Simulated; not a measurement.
# LiSnBr3 (model cell, started as cubic perovskite with Sn in the octahedra): a soft mode frozen in

Wanted: the energy along a soft mode of LiSnBr3 (model cell, started as cubic perovskite with Sn in the octahedra) and the structure at the end.

Calculated with an electronic-structure code; DFT PBEsol, scalar-relativistic, plane waves, PAW; PAW set soft_1.

This is a report of a sequence of runs, with most program output left out.

The structure was built from a prototype and need not be the compound's stable phase.

In doubt: the program warns that the response may not be converged on this k-mesh (steps 2, 8), which bears on the force constants and all frequencies.

## Step 1: Starting point

Symmetry: Pm-3m, No. 221, cubic system. The conventional cell has a = 5.712 Å, b = 5.712 Å, c = 5.712 Å, α = 90.00°, β = 90.00°, γ = 90.00°. Nearest to Li lie 12 Br at 4.04 Å. Sn has 6 Br at 2.86 Å nearest. Nearest to Br lie 2 Sn at 2.86 Å. Farther neighbours and most contacts between anions are not listed.

Structure file:

```cif
data_structure
_symmetry_space_group_name_H-M 'Pm-3m'
_symmetry_Int_Tables_number 221
_cell_length_a 5.7117
_cell_length_b 5.7117
_cell_length_c 5.7117
_cell_angle_alpha 90.000
_cell_angle_beta 90.000
_cell_angle_gamma 90.000
_cell_volume 186.34
loop_
_atom_site_label
_atom_site_type_symbol
_atom_site_symmetry_multiplicity
_atom_site_Wyckoff_symbol
_atom_site_fract_x
_atom_site_fract_y
_atom_site_fract_z
_atom_site_occupancy
Li1 Li 1 a 0.00000 0.00000 0.00000 1
Sn1 Sn 1 b 0.50000 0.50000 0.50000 1
Br1 Br 3 c 0.50000 0.50000 0.00000 1
```

## Step 2: Response at finite wavevector

The cell comes from relaxations at this level that are not shown. Stability and thermal properties need the whole zone. Linear response on a 2×2×2 q mesh gives force constants as far as a supercell of that size would.

Input file input.yaml:

```yaml
crystal:
  lattice:
    - [5.7117303292, 0.0, 0.0]
    - [0.0, 5.7117303292, 0.0]
    - [0.0, 0.0, 5.7117303292]
  atoms:
    - { symbol: Li, position: [0.0, 0.0, 0.0] }
    - { symbol: Sn, position: [0.5, 0.5, 0.5] }
    - { symbol: Br, position: [0.5, 0.5, 0.0] }
    - { symbol: Br, position: [0.5, 0.0, 0.5] }
    - { symbol: Br, position: [0.0, 0.5, 0.5] }
kpoints:
  mp_grid: { grid: [6, 6, 6] }
hamiltonian:
  xc: pbesol
  pseudopotentials: { kind: paw, paw: { folder: soft_1 }, xc_functional: pbe }
scf:
  occupations: { method: gaussian, width: 0.01 }
output:
  eigenvalues: true
phonons:
  method: dfpt
  qmesh: [2, 2, 2]
  temperatures: { t_max: 1000, t_step: 50 }
  qpath:
    path:
      - [[0.0, 0.0, 0.0], [0.0, 0.5, 0.0], [0.5, 0.5, 0.0], [0.0, 0.0, 0.0], [0.5, 0.5, 0.5], [0.0, 0.5, 0.0]]
      - [[0.5, 0.5, 0.5], [0.5, 0.5, 0.0]]
    npoints: 10
```

The run is started by

```
> dft run input.yaml --threads 4 --pin off --max-ram 16384MiB --backend cpu --events-out ev --progress --plain --runs-dir out
```

Elapsed: 3.2 min, on 4 threads of Arm Neoverse V2, shared host; peak memory 3.2 GiB; 12 min of CPU time.

This step gave:

```yaml
gap_on_the_k_mesh: 0.1052 eV
volume_per_atom: 37.27 Å³
sum_rule_residual_before_enforcement: 3.22e-5 eV/Å²
lowest_frequency_on_the_path: -163.2 cm⁻¹
point_group: m-3m
highest_frequency_on_the_path_or_at_a_solved_wavevector: 168.3 cm⁻¹
highest_optical_mode_at_the_zone_centre_no_lo_to_term: 84.79 cm⁻¹
lowest_optical_zone_centre_mode: -163.2 cm⁻¹
lowest_mode_on_the_q_mesh_acoustic_modes_at_gamma_apart: -163.2 cm⁻¹
```

Frequencies (cm⁻¹) solved at each irreducible wavevector; negative means imaginary. Frequencies by wavevector, by row:

```csv
q in reciprocal lattice units,star,mode 1,mode 2,mode 3,mode 4,mode 13,mode 14,mode 15
0 0 0,1,-163.2,-163.2,-163.2,-29.9,84.8,84.8,84.8
0 0 -0.5,3,-155.9,-155.9,-28.9,-28.9,91.2,128.9,165.4
0 -0.5 -0.5,3,-147.4,-142.4,-142.4,-49.3,137.5,148.4,162.9
-0.5 -0.5 -0.5,1,-160.2,-160.2,-160.2,-49.3,148.2,148.2,165.9
```

Interpolated from a 2×2×2 q mesh, with the LO-TO term (at Γ the limit along the path; where Γ stands inside the path, tables give the limit on arrival). Phonon branches along the path, in cm⁻¹:

```csv
point,branch 1,branch 2,branch 3,branch 4,branch 12,branch 13,branch 14,branch 15
Γ,-163,-163,-149,-30,26,85,85,166
halfway,-160,-160,-106,-27,88,88,88,168
X,-156,-156,-29,-29,91,91,129,165
halfway,-152,-149,-105,-41,101,127,133,164
M,-147,-142,-142,-49,138,138,148,163
halfway,-156,-139,-124,-37,90,98,115,165
Γ,-163,-163,-149,-30,26,85,85,166
halfway,-146,-146,-134,-39,97,117,117,161
R,-160,-160,-160,-49,129,148,148,166
halfway,-153,-150,-130,-43,120,131,132,163
X,-156,-156,-29,-29,91,91,129,165
jump to R,-160,-160,-160,-49,129,148,148,166
halfway,-154,-151,-151,-49,133,133,148,164
M,-147,-142,-142,-49,138,138,148,163
```

Symmetry leaves 4 wavevectors to solve. The lowest mode among them, the acoustic zeros apart, lies at Γ and is imaginary, 163.2i cm⁻¹, so the energy falls along it.

## Step 3: The mode frozen in, largest atomic shift 0 Å

The mode followed lies at Γ with frequency 163.2i cm⁻¹ and is 3-fold degenerate, the softest among the wavevectors solved. At small amplitude the distorted cell has space group no. 160 by a symmetry search on the positions. The undistorted cell that holds it gives the zero of energy on the same k mesh.

input.yaml, the sections that differ from step 2:

```yaml
output:
  forces: true
  stress: true
  eigenvalues: true
# crystal, kpoints, hamiltonian, scf: as in step 2
# phonons: removed
```

Elapsed: 1.4 s, on 4 threads; peak memory 0.47 GiB; 5.2 s of CPU time.

This step gave:

* pressure: 0.001282 GPa
* energy from the undistorted cell: 0 meV/atom

The run ends at a pressure of 0.00 GPa.

## Step 4: The mode frozen in, largest atomic shift 0.6 Å

The atoms are moved along the unstable eigenvector, the largest shift by 0.6 Å, with the cell fixed.

input.yaml, the sections that differ from step 3:

```yaml
crystal:
  lattice:
    - [5.7117303292, 0.0, 0.0]
    - [0.0, 5.7117303292, 0.0]
    - [0.0, 0.0, 5.7117303292]
  atoms:
    - { symbol: Li, position: [-0.0606489, 0.0606489, 0.0606489] }
    - { symbol: Sn, position: [0.4996276051, 0.5003723949, 0.5003723949] }
    - { symbol: Br, position: [0.5032382292, 0.4967617708, 0.0006555938] }
    - { symbol: Br, position: [0.5032382292, 0.0006555938, 0.4967617708] }
    - { symbol: Br, position: [-0.0006555938, 0.4967617708, 0.4967617708] }
# kpoints, hamiltonian, scf, output: as in step 3
```

Run time: 3.5 s. Hardware: 4 threads; peak memory 0.46 GiB; 13 s of CPU time.

This step gave:

* pressure: -0.01321 GPa
* gap on the k-mesh: 0.1901 eV
* energy from the undistorted cell: -25.78 meV/atom

The energy, extrapolated to zero smearing, is -25.78 meV/atom against the undistorted cell.

The run ends at a pressure of -0.01 GPa, with forces up to 0.40 eV/Å.

## Step 5: Energy along the mode, all amplitudes (two of the runs are shown above)

An imaginary frequency means negative curvature, so the energy should fall and then rise again as anharmonic terms take over.

Numbers from this step:

```
depth at the lowest point sampled  : 25.78 meV/atom
largest atomic shift at that point : 0.6 Å
```

Table of energy from the parent by largest atomic shift:

```csv
largest atomic shift (Å),energy from the parent (meV/atom)
0.000,0
0.040,-0.116
0.080,-0.464
0.140,-1.42
0.220,-3.51
0.320,-7.41
0.450,-14.6
0.600,-25.8
```

Displacement at unit largest shift by atom:

```csv
atom,x (Å),y (Å),z (Å),size
Li1,-0.577,0.577,0.577,0.999
Sn2,-0.004,0.004,0.004,0.007
Br3,0.031,-0.031,0.006,0.044
Br4,0.031,0.006,-0.031,0.044
Br5,-0.006,-0.031,-0.031,0.044
```

The lowest of the steps tried is the last one, at 0.6 Å, 25.8 meV/atom below the parent; the bottom of the well need not coincide with a step.

## Step 6: Relaxing from the distorted cell

Starting from the lowest point found, all atoms and the cell are let go, so that strain and other modes of the same symmetry can join in.

input.yaml: that of step 4 with these lines changed.

```diff
@@ -22 +22,6 @@
   eigenvalues: true
+relax:
+  adjacent_minimum: "off"
+  f_tol: 0.002
+  max_steps: 120
+  cell: { stress_tol: 0.03 }
```

It took 70 s on 4 threads; peak memory 0.54 GiB; 4.5 min of CPU time.

Relaxation path:

```csv
step,energy less that of the first step (eV),largest force component (eV/Å),pressure (GPa),volume (Å³)
1,0.0000,0.2291,-0.01,186.34
2,-0.1433,0.3245,-0.14,187.48
3,-0.3359,0.3971,-0.08,187.44
4,-0.5404,0.4004,0.10,187.18
5,-0.7127,0.3018,0.29,187.97
6,-0.8110,0.1014,0.42,190.58
7,-0.8307,0.0641,-0.04,195.84
8,-0.8410,0.0382,-0.06,197.88
9,-0.8543,0.0879,0.02,197.04
10,-0.8595,0.0626,0.00,196.72
11,-0.8659,0.0625,0.36,195.96
12,-0.8649,0.0680,-0.36,203.73
13,-0.8693,0.0302,-0.04,200.55
14,-0.8704,0.0256,0.01,199.04
15,-0.8713,0.0067,0.00,199.87
16,-0.8713,0.0025,0.00,199.71
17,-0.8714,0.0002,0.00,199.75
18*,-0.8741,0.0004,0.02,199.75
19,-0.8743,0.0055,-0.01,200.33
20,-0.8745,0.0037,0.01,200.72
21,-0.8745,0.0006,-0.01,201.07
22*,-0.8745,0.0006,-0.01,201.07
```

Relaxation steps marked * repeat the geometry before them on a plane-wave basis chosen anew for their cell, so energy and pressure can jump there. Relaxation step 12 was tried and not accepted.

Forces are held to the 6 operations that the run works with; a distortion that breaks them can't arise in this run.

```csv
cell as run,before,after,change
a (Å),5.712,5.895,+3.2 %
b (Å),5.712,5.895,+3.2 %
c (Å),5.712,5.895,+3.2 %
α (°),90.00,83.43,-7.3 %
β (°),90.00,96.57,+7.3 %
γ (°),90.00,96.57,+7.3 %
volume (Å³/atom),37.27,40.21,+7.9 %
```

The atoms that moved most (Å, as changes of fractional coordinates times the final cell):

```csv
atom,dx,dy,dz,length
Li1,-0.846,0.846,0.846,1.466
Br3,0.268,-0.268,-0.235,0.446
Br4,0.268,-0.235,-0.268,0.446
Br5,0.235,-0.268,-0.268,0.446
Sn2,0.075,-0.075,-0.075,0.131
```

The relaxed structure:

```xyz
5
Lattice="5.8762 -0.3293 -0.3293 -0.3293 5.8762 0.3293 -0.3293 0.3293 5.8762" Properties=species:S:1:pos:R:3 pbc="T T T"
Li   -1.2425    1.2425    1.2425
Sn    2.6819    2.8651    2.8651
Br    3.0615    2.4855   -0.2328
Br    3.0615   -0.2328    2.4855
Br   -0.0965    2.8147    2.8147
```

This step gave:

```
pressure          : -0.01224 GPa
gap on the k-mesh : 0.9586 eV
volume per atom   : 40.21 Å³
```

The distorted start has space group R3m; the relaxation ends in R3m.

## Step 7: The new phase in its own primitive cell

The relaxed structure is symmetrised, reduced to its primitive cell and relaxed tightly, as its phonons need.

input.yaml, the sections that differ from step 6:

```yaml
crystal:
  lattice:
    - [3.9223002597, 2.2645411108, 3.7728570812]
    - [-3.9223002597, 2.2645411108, 3.7728570812]
    - [0.0, -4.5290822215, 3.7728570812]
  atoms:
    - { symbol: Li, position: [0.8098582399, 0.8098582399, 0.8098582399] }
    - { symbol: Sn, position: [0.5111727342, 0.5111727342, 0.5111727342] }
    - { symbol: Br, position: [0.5445745327, 0.0346195301, 0.5445745327] }
    - { symbol: Br, position: [0.0346195301, 0.5445745327, 0.5445745327] }
    - { symbol: Br, position: [0.5445745327, 0.5445745327, 0.0346195301] }
scf:
  occupations: { method: fixed }
relax:
  adjacent_minimum: "off"
  f_tol: 0.001
  max_steps: 60
  cell: { stress_tol: 0.01 }
# kpoints, hamiltonian, output: as in step 6
```

Run time: 13 s. Hardware: 4 threads; peak memory 0.52 GiB; 49 s of CPU time.

Little changed from the start: no atom moved by 0.005 Å and no cell edge by 0.1 %.

This step gave:

- pressure: 4.01e-4 GPa
- gap on the k-mesh: 0.9559 eV
- volume per atom: 40.18 Å³
- direct gap on mesh: 0.9559 eV

The largest force component left is 0.92 meV/Å and the pressure is 0.000 GPa, within the tolerances set. The cell now holds 40.18 Å³/atom.

## Step 8: Modes of the new phase, occupations fixed

A relaxed structure may still be a saddle point, so its zone-centre modes are computed. The response to a homogeneous field gives the Born charges and the dielectric tensor.

input.yaml, the sections that differ from step 7:

```yaml
crystal:
  lattice:
    - [3.920983049, 2.2637806188, 3.77192545]
    - [-3.920983049, 2.2637806188, 3.77192545]
    - [0.0, -4.5275612376, 3.77192545]
  atoms:
    - { symbol: Li, position: [0.8099872508, 0.8099872508, 0.8099872508] }
    - { symbol: Sn, position: [0.5111967702, 0.5111967702, 0.5111967702] }
    - { symbol: Br, position: [0.5445305301, 0.0345544883, 0.5445305301] }
    - { symbol: Br, position: [0.0345544883, 0.5445305301, 0.5445305301] }
    - { symbol: Br, position: [0.5445305301, 0.5445305301, 0.0345544883] }
output:
  eigenvalues: true
phonons:
  method: dfpt
  dielectric: true
  rigid_motions: translations
# kpoints, hamiltonian, scf: as in step 7
# relax: removed
```

It took 2 min on 4 threads; peak memory 2.3 GiB.

Numbers from this step:

```
sum-rule residual before enforcement                    : 2.48e-4 eV/Å²
miss of the charge sum rule                             : 0.003745 e
estimated error of the dielectric tensor                : 0.02518
estimated error of the Born charges                     : 0.03321 e
point group                                             : 3m
highest optical mode at the zone centre (no LO-TO term) : 281.7 cm⁻¹
lowest optical zone-centre mode                         : -2.84 cm⁻¹
mean high-frequency dielectric constant                 : 5.301
largest Born charge (third of the trace)                : 4.159 e
top of the zone-centre spectrum with the field          : 306.5 cm⁻¹
```

Without the LO-TO term. Patterns of degenerate modes are one choice out of their space. The modes at Γ (shares of kinetic energy by element, %):

```csv
mode,frequency (cm⁻¹),symmetry,Li %,Sn %,Br %
1,-2.8,A2,0,0,100
2,0.0,acoustic,2,32,66
3,0.0,acoustic,2,32,66
4,0.0,acoustic,2,32,66
5,34.9,E,2,8,91
6,34.9,E,2,8,91
7,45.7,E,2,13,85
8,45.7,E,2,13,85
9,79.0,A1,4,32,64
10,94.1,E,1,46,53
11,94.1,E,1,46,53
12,106.8,A1,1,35,64
13,264.7,A1,93,0,7
14,281.7,E,94,0,6
15,281.7,E,94,0,6
```

Displacements in mode 5 (34.9 cm⁻¹), the largest set to 1:
```
Li1  0.60 -0.14  0.00
Sn2 -0.30  0.07  0.00
Br3  0.10  0.00  1.00
Br4  0.12 -0.07 -0.77
Br5  0.18 -0.02 -0.23
```

Displacements in mode 15 (281.7 cm⁻¹), the largest set to 1:
```
Li1  1.00  0.00  0.00
Sn2 -0.01  0.00  0.00
Br3 -0.04  0.02 -0.03
Br4 -0.04 -0.02  0.03
Br5  0.00  0.00  0.00
```

Optical modes at the zone centre, without and with the macroscopic field of the longitudinal modes; each column is sorted by frequency, so a row need not hold one and the same mode. Modes with and without the field, by row:

```csv
rank among optical modes,no field (cm⁻¹),"q along (1, 0, 0) (cm⁻¹)","q along (0, 0, 1) (cm⁻¹)"
1,-2.8,-2.8,-2.8
2,34.9,34.9,34.9
3,34.9,38,34.9
4,45.7,45.7,45.7
5,45.7,47.7,45.7
6,79,79,79.1
7,94.1,94.1,94.1
8,94.1,106.8,94.1
9,106.8,150,170.7
10,264.7,264.7,271.1
11,281.7,281.7,281.7
12,281.7,306.5,281.7
```

Born charge (rows field, columns displacement) (e), principal values of the symmetric part by kind of site:

```csv
atom,atoms with these values,low,middle,high,mean
Li1,1,0.79,1.23,1.23,1.08
Sn2,1,3.97,3.97,4.54,4.16
Br3,3,-4.32,-0.57,-0.35,-1.75
```

In full for Sn2:

```
3.97 0.00 0.00
0.00 3.97 0.00
0.00 0.00 4.54
```

High-frequency dielectric tensor:

```
5.02 0.00 0.00
0.00 5.02 0.00
0.00 0.00 5.85
```

Transverse modes; imaginary modes are left out. Infrared lines, with heights relative to the strongest:

```csv
position (cm⁻¹),label,relative intensity
35,E,5.8
46,E,3.2
79,A1,0.4
94,E,100
107,A1,70
265,A1,9.0
282,E,75
```

Before it was imposed, the acoustic sum rule was missed by 2.5e-4 eV/Å² and the charge sum rule by 0.0037 e. Small misses are needed for a sound result but don't prove that mesh and cutoff are converged. The lowest optical mode is slightly imaginary, 2.8i cm⁻¹, too near zero to call.

The log warns of the k mesh: “the force constants stand on the 6×6×6 k-mesh, whose period is 9.45 times the interband length at k = (-0.5000, -0.5000, -0.5000), direct gap 0.956 eV, under 14: take them and everything formed from them as unconverged”.

## Step 9: Summary of results

```json
{"unstable mode of the parent": "q = (0, 0, 0), 163i cm⁻¹", "depth at the lowest point sampled": "25.8 meV/atom", "largest atomic shift at that point": "0.6 Å", "space group reached (within 0.01 Å)": "R3m", "energy gained over the parent (first relaxation, on the mesh of the frozen mode)": "201 meV/atom", "volume per atom, phase reached": "40.2 Å³", "gap on the k-mesh, phase reached": "0.956 eV", "lowest optical zone-centre mode, phase reached": "-2.8 cm⁻¹", "highest optical mode at the zone centre (no LO-TO term), phase reached": "282 cm⁻¹"}
```

Along this mode the structure falls into R3m, 201 meV/atom below the parent. At the parent's cell the well is 25.78 meV/atom deep on the steps tried, with its lowest point at a shift of 0.6 Å. That is the last step tried, so the steps alone don't bracket the bottom of the well. Relaxing atoms and cell changes the gain by +174.91 meV/atom against the lowest step (energies at zero smearing). Most of the total comes from this relaxation. The lowest mode at the zone centre of the new cell, 2.8i cm⁻¹, is too near zero to call. Of the 6 patterns followed to their end from this parent, this one ends 38.3 meV/atom above the lowest, Imma. Each path keeps the symmetry of its pattern, so a lower phase may lie along a pattern not tried. With the field response the log warns that the k mesh is coarse for the force constants too, so the frequencies may not be converged. In at least one run the field response is not settled by the k meshes in reach, so its dielectric tensor, Born charges and longitudinal modes are rough. An optical mode within 15 cm⁻¹ of zero is at the mercy of small errors in the force constants, and even its sign is uncertain. Spin-orbit coupling is left out, which can matter for the heavy elements here. The PAW files were made for PBE and serve the other functionals too. The starting cell was built on a prototype and not taken from a measurement, so the phase need not exist.

[Logs are printed without paths, hosts, clocks, repeated set-up lines and the standing remarks that a program may print on its own settings, such as how far it seeks lower states.]

[Hosts, paths, dates, database ids (printed as entryN), source tags and the programs' standing remarks are cut or masked in the printed files.]
